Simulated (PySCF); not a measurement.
Gas-phase reaction: 4 ZrCl3OH → ZrCl4 + ZrO2 + 2 ZrCl4.H2O

Computed with PySCF (xtb for GFN2) and rigid-rotor harmonic-oscillator thermochemistry at 1 bar. † marks an energy on the PBE0/def2-TZVP geometry and frequencies; other levels use their own. CCSD(T) freezes the core. All species are closed-shell singlets. Zr: scalar-relativistic def2 core potential, no spin-orbit coupling. Adducts (ZrCl4.H2O) have no counterpoise correction, and HF, PBE, BLYP, B3LYP and PBE0 lack dispersion. ZrCl3OH, ZrCl4.H2O: computed as isolated molecules; such fragments, hydroxides, amides, oligomers or adducts are transient or little studied in the gas. CCSD(T) isn't extrapolated to the basis-set limit. Warning, large T1 diagnostic: ZrO2 (CCSD(T)/def2-SVP†).

```json
[
 {"level": "CCSD(T)/def2-SVP†", "ΔH°(298 K), kJ": "542"},
 {"level": "GFN2-xTB", "ΔH°(298 K), kJ": "576"},
 {"level": "PBE0/def2-QZVP†", "ΔH°(298 K), kJ": "550"},
 {"level": "PBE0/def2-SVP†", "ΔH°(298 K), kJ": "?"},
 {"level": "PBE0/def2-TZVP", "ΔH°(298 K), kJ": "?"},
 {"level": "r2SCAN/def2-TZVP†", "ΔH°(298 K), kJ": "?"},
 {"level": "LDA/def2-TZVP†", "ΔH°(298 K), kJ": "517"},
 {"level": "ωB97M-V/def2-TZVP†", "ΔH°(298 K), kJ": "?"}
]
```

Question: Complete the blanks.

Answer: 
- PBE0/def2-SVP†, ΔH°(298 K), kJ: 555
- PBE0/def2-TZVP, ΔH°(298 K), kJ: 549
- r2SCAN/def2-TZVP†, ΔH°(298 K), kJ: 534
- ωB97M-V/def2-TZVP†, ΔH°(298 K), kJ: 560
